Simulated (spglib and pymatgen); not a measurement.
# Ho(BRh)₄: one structure

A powder of Ho(BRh)$_{4}$ is tetragonal.

Simulated powder pattern, Cu Kα, λ = 1.54184 Å (kinematic, ideal powder, no thermal factors, no anomalous dispersion; the 18 strongest lines at most, above 1 %, up to 2θ = 90°):

```csv
2θ (°),I/Imax (%)
23.59,23
29.26,41
33.60,13
33.84,24
35.76,72
39.67,100
40.08,71
41.66,13
45.15,31
48.25,11
54.55,16
64.18,22
64.47,18
70.63,17
71.19,28
72.76,13
81.77,14
84.45,15
```

**Question.** What lattice and cell parameters give these lines?

**Answer.** Centring P, a = b = 5.3344 Å, c = 7.4425 Å, α = β = γ = 90.00°. Lines: 23.59° (110), 29.26° (102), 33.60° (200), 33.84° (112), 35.76° (201), 39.67° (211), 40.08° (103), 41.66° (202), 45.15° (212), 48.25° (220), 54.55° (222), 64.18° (321), 64.47° (303), 70.63° (400), 71.19° (224), 72.76° (205), 81.77° (421), 84.45° (413). The structure behind the pattern has space group P4₂/nmc, origin choice 1 (No. 137); the lines alone need not fix it.

Structure: Materials Project mp-1189784, relaxed with DFT. Worked out with spglib and pymatgen to 0.01 Å.
